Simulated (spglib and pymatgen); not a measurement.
**Bi2Pd3S2 structure problem**

Space group C2/m (No. 12); a = 11.878 Å, b = 8.411 Å, c = 8.309 Å, α = 90.00°, β = 134.27°, γ = 90.00°

| atom | site | symmetry | x | y | z |
|---|---|---|---|---|---|
| Bi | 4i | m | 0.2532 | 0.0000 | 0.2660 |
| Bi | 4i | m | 0.2188 | 0.0000 | 0.7162 |
| Pd | 4f | -1 | 0.2500 | 0.2500 | 0.5000 |
| Pd | 4i | m | 0.0297 | 0.0000 | 0.8087 |
| Pd | 4h | 2 | 0.5000 | 0.2228 | 0.5000 |
| S | 8j | 1 | 0.4777 | 0.2228 | 0.1978 |

Q: Which lines does a powder of this crystal give with Cu Kα radiation (λ = 1.54184 Å)?

A: Simulated powder pattern, Cu Kα, λ = 1.54184 Å (kinematic, ideal powder, no thermal factors, no anomalous dispersion; the 30 strongest lines at most, above 1 %, up to 2θ = 90°):

```
2θ (°)  I/Imax (%)       hkl
------  ----------  --------
14.81           28     (110)
14.89           52     (001)
20.89           23     (200)
21.13           26     (020)
21.39           25  (-2 0 2)
25.95           17     (021)
29.88           49     (220)
30.04           18     (002)
30.10           25  (-4 0 2)
30.24           54  (-2 2 2)
33.38           10     (201)
33.66           16     (130)
34.06           11  (-4 0 3)
37.02           93     (022)
37.07          100  (-4 2 2)
39.87           16  (-4 2 1)
40.00           11  (-5 1 2)
42.52           39     (400)
43.02           44     (040)
43.57           41  (-4 0 4)
50.91           11     (023)
53.40           11  (-4 4 2)
53.69           10  (-2 2 4)
62.08           22     (440)
62.58           14  (-8 0 4)
62.89           25  (-4 4 4)
74.89           11     (062)
74.92           12  (-4 6 2)
75.74           12  (-8 2 6)
78.95           13  (-8 4 4)
```

Structure: Materials Project mp-1104120, relaxed with DFT. (spglib and pymatgen; tolerance 0.01 Å.)
